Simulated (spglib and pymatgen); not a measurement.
**Dy(MnGe)$_{6}$ structure problem**

A powder of Dy(MnGe)6 is hexagonal.

Simulated powder pattern, Cu Kα, λ = 1.54184 Å (kinematic, ideal powder, no thermal factors, no anomalous dispersion; the 18 strongest lines at most, above 1 %, up to 2θ = 90°):

| 2θ (°) | I/Imax (%) |
|---|---|
| 22.69 | 11 |
| 32.89 | 12 |
| 34.78 | 76 |
| 38.73 | 42 |
| 40.38 | 49 |
| 41.40 | 100 |
| 44.36 | 24 |
| 46.33 | 38 |
| 48.62 | 22 |
| 49.05 | 9.4 |
| 53.02 | 19 |
| 57.57 | 8.8 |
| 62.35 | 14 |
| 64.99 | 18 |
| 66.87 | 23 |
| 73.42 | 28 |
| 79.63 | 26 |
| 89.98 | 18 |

### Question
Index the lines and give the lattice centring and cell parameters.

### Answer
Centring P, a = b = 5.1588 Å, c = 8.1686 Å, α = β = 90.00°, γ = 120.00°. Lines: 22.69° (1 0 -1 1), 32.89° (0003), 34.78° (1 1 -2 0), 38.73° (1 0 -1 3), 40.38° (2 0 -2 0), 41.40° (1 1 -2 2), 44.36° (0004), 46.33° (2 0 -2 2), 48.62° (1 1 -2 3), 49.05° (1 0 -1 4), 53.02° (2 0 -2 3), 57.57° (1 1 -2 4), 62.35° (3 0 -3 0), 64.99° (2 1 -3 3), 66.87° (3 0 -3 2), 73.42° (2 2 -4 0), 79.63° (1 1 -2 6), 89.98° (2 2 -4 4). The structure behind the pattern has space group P6/mmm (No. 191); the lines alone need not fix it.

Structure: Materials Project mp-20668, relaxed with DFT. By spglib and pymatgen, symprec 0.01 Å.
